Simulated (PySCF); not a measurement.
Gas-phase reaction: GaF + 2 ClF = GaF₃ + Cl₂

Energies from PySCF (xtb for GFN2), thermal terms from the rigid-rotor harmonic-oscillator model, ideal gas at 1 bar. † marks an energy on the PBE0/def2-TZVP geometry and frequencies; other levels use their own. MP2 and CCSD(T) freeze the core. All species are closed-shell singlets. Ga: all electrons, no relativistic terms. MP2 isn't extrapolated to the basis-set limit. CCSD(T) isn't extrapolated to the basis-set limit.

r2SCAN/def2-TZVP† gives ΔH°(298 K) = -554 kJ.

Q: What do MP2/def2-SVP†, CCSD(T)/def2-SVP†, GFN2-xTB give?

A: MP2/def2-SVP†: -613 kJ; CCSD(T)/def2-SVP†: -571 kJ; GFN2-xTB: -375 kJ. For scale, ΔH°(298 K) is -554 kJ at this level, -524 kJ at ωB97M-V/def2-TZVP†, and runs from -613 to -375 kJ over the 20 levels computed.
